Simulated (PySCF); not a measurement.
Gas-phase reaction: 2 Sb(CH₃)₃ ⇌ 2 SbH₃ + 6 H + 3 C₂H₂ (acetylene)

Energies from PySCF, thermal terms from the rigid-rotor harmonic-oscillator model, ideal gas at 1 bar. † marks an energy on the PBE0/def2-TZVP geometry and frequencies; other levels use their own. MP2 and CCSD(T) freeze the core. Open shells (unrestricted): H (multiplicity 2); the rest are closed-shell singlets. B3LYP is the form with VWN-RPA correlation. Sb: scalar-relativistic def2 core potential, no spin-orbit coupling. MP2 isn't extrapolated to the basis-set limit; its ΔH°(298 K) is 2064.4 kJ in def2-SVP and 2183.9 kJ in def2-TZVPP. CCSD(T) isn't extrapolated to the basis-set limit. The harmonic model lacks anharmonicity and excited electronic states, which grow with temperature; levels with a mode under 35 cm⁻¹ are left out. Soft modes under 120 cm⁻¹ make the harmonic entropy rough for Sb(CH₃)₃.

```csv
level,"ΔE electronic, kJ","ΔH°(298 K), kJ","ΔS°(298 K), J/K","ΔG°(1200 K), kJ"
B3LYP/def2-TZVP†,2375,2160,1039,862
CCSD(T)/def2-SVP†,2308,2093,1039,795
MP2/def2-TZVPP†,2399,2184,1039,886
PBE/def2-SVP,2394,2187,1033,899
PBE0/def2-TZVP,2451,2236,1039,938
r2SCAN/def2-TZVP†,2461,2246,1039,948
LDA/def2-TZVP†,2678,2463,1039,1165
ωB97M-V/def2-TZVP†,2437,2222,1039,924
```
ΔH° is lowest at CCSD(T)/def2-SVP† and highest at LDA/def2-TZVP†. No reference value is set beside these.
